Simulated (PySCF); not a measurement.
Gas-phase reaction: Ti(OH)₄ + 2 HO₂ = TiO₂ + 6 OH

Method: PySCF energies (xtb for GFN2) plus ideal-gas RRHO corrections (1 bar). † marks an energy on the PBE0/def2-TZVP geometry and frequencies; other levels use their own. MP2 freezes the core. 6-31G* has spherical d functions here. Open shells (unrestricted): HO₂ (multiplicity 2), OH (multiplicity 2, electronic degeneracy 4); the rest are closed-shell singlets. GFN2 has no spin-polarisation term. Spin-orbit splitting is ignored; it lowers the true energy and changes the entropy of OH. B3LYP is the form with VWN-RPA correlation. Ti(OH)₄: computed as isolated molecules; such fragments, hydroxides, amides, oligomers or adducts are transient or little studied in the gas. MP2 isn't extrapolated to the basis-set limit; its ΔH°(298 K) is 1094.3 kJ in def2-SVP and 1114.1 kJ in def2-TZVPP. The harmonic model lacks anharmonicity and excited electronic states, which grow with temperature; levels with a mode under 35 cm⁻¹ are left out.

```csv
level,"ΔE electronic, kJ","ΔH°(298 K), kJ","ΔS°(298 K), J/K","ΔG°(1600 K), kJ"
B3LYP/6-31G*,1267,1222,543,369
BLYP/def2-TZVP†,1242,1197,538,353
GFN2-xTB,1992,1958,512,1161
HF/def2-TZVP†,824,779,538,-65
MP2/def2-SVP†,1139,1094,538,250
PBE0/def2-SVP†,1294,1250,538,405
PBE0/def2-TZVP,1242,1198,538,354
LDA/def2-TZVP†,1646,1602,538,757
```
ΔH° is lowest at HF/def2-TZVP† and highest at GFN2-xTB. No reference value is set beside these.
